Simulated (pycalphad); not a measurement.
Source of the numbers: pycalphad with the COST 507 light-alloy database (1999); pressure 1 atm. The database dates from 1999; later assessments differ in places, in temperatures and in the compounds included. Phase fractions are per mole of atoms. Kinetics are ignored, which matters at the lower temperatures.

**Question.** Give the equilibrium state of Zr-88.12V (wt.%) at 800 K.

**Answer.** BCC_A2, fraction 0.794, with 99.68 V wt.%; V2ZR, fraction 0.206, with 52.8 V wt.%.

**Question.** Give the equilibrium state of Zr-88.12V (wt.%) at 1800 K.

**Answer.** 
```
T = 1800.00 K, P = 101325 Pa, N = 1 mol of atoms
G = -105765 J/mol, H = 49052 J/mol, S = 86.01 J/(mol K)  (SER reference)
chemical potentials (J/mol): Zr -132006, V -103790
phase             fraction      x(Zr)       x(V)
BCC_A2              0.9061     0.0419     0.9581
LIQUID              0.0939     0.3414     0.6586
```

Database names, with the compositions (at.%) that they take in these runs: V2ZR: V 67 Zr 33. BCC_A2 is bcc.
